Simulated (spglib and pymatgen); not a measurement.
# MnGe₂Pd₃ structure problem

```cif
data_Ge8Mn4Pd12
_chemical_formula_sum 'Mn4 Ge8 Pd12'
_space_group_name_H-M_alt 'Pnma'
_space_group_IT_number 62
_space_group_name_Hall '-P 2ac 2n'
_cell_length_a 6.95658
_cell_length_b 3.19643
_cell_length_c 16.60126
_cell_angle_alpha 90.000
_cell_angle_beta 90.000
_cell_angle_gamma 90.000
loop_
_space_group_symop_operation_xyz
  'x, y, z'
  '-x, -y, -z'
  '-x+1/2, -y, z+1/2'
  'x+1/2, y, -z+1/2'
  'x+1/2, -y+1/2, -z+1/2'
  '-x+1/2, y+1/2, z+1/2'
  '-x, y+1/2, -z'
  'x, -y+1/2, z'
loop_
_atom_site_label
_atom_site_type_symbol
_atom_site_symmetry_multiplicity
_atom_site_Wyckoff_symbol
_atom_site_fract_x
_atom_site_fract_y
_atom_site_fract_z
_atom_site_occupancy
Mn1 Mn 4 c 0.01453 0.75000 0.28896 1
Ge1 Ge 4 c 0.24499 0.75000 0.45052 1
Ge2 Ge 4 c 0.20162 0.25000 0.18495 1
Pd1 Pd 4 c 0.46558 0.25000 0.07558 1
Pd2 Pd 4 c 0.33006 0.25000 0.33071 1
Pd3 Pd 4 c 0.10245 0.75000 0.06534 1
```

**Question.** Which lines does a powder of this crystal give with Cu Kα radiation (λ = 1.54184 Å)?

**Answer.** Simulated powder pattern, Cu Kα, λ = 1.54184 Å (kinematic, ideal powder, no thermal factors, no anomalous dispersion; the 30 strongest lines at most, above 1 %, up to 2θ = 90°):

| 2θ (°) | d (Å) | I/Imax (%) | hkl |
|---|---|---|---|
| 10.66 | 8.301 | 8.5 | (002) |
| 28.44 | 3.139 | 10 | (011) |
| 32.66 | 2.742 | 6.4 | (112) |
| 37.45 | 2.402 | 8.9 | (205) |
| 37.81 | 2.380 | 100 | (114) |
| 38.24 | 2.354 | 25 | (210) |
| 38.64 | 2.330 | 11 | (211) |
| 39.12 | 2.303 | 28 | (015) |
| 39.23 | 2.297 | 19 | (301) |
| 39.81 | 2.264 | 5.1 | (212) |
| 40.39 | 2.233 | 8.5 | (302) |
| 41.70 | 2.166 | 31 | (213) |
| 41.71 | 2.165 | 18 | (206) |
| 42.26 | 2.139 | 13 | (303) |
| 43.62 | 2.075 | 31 | (008) |
| 44.77 | 2.024 | 28 | (304) |
| 45.62 | 1.989 | 5.5 | (108) |
| 47.34 | 1.920 | 17 | (215) |
| 48.83 | 1.865 | 7.2 | (311) |
| 49.81 | 1.831 | 12 | (312) |
| 57.68 | 1.598 | 22 | (020) |
| 59.38 | 1.557 | 7.0 | (218) |
| 70.40 | 1.337 | 4.5 | (416) |
| 71.98 | 1.312 | 5.8 | (321) |
| 73.67 | 1.286 | 6.1 | (226) |
| 74.61 | 1.272 | 6.4 | (511) |
| 75.01 | 1.266 | 12 | (028) |
| 75.84 | 1.254 | 11 | (324) |
| 76.63 | 1.244 | 7.2 | (3 1 10) |
| 81.10 | 1.186 | 6.2 | (0 1 13) |

Structure: Materials Project mp-1192666, relaxed with DFT. (spglib and pymatgen; tolerance 0.01 Å.)
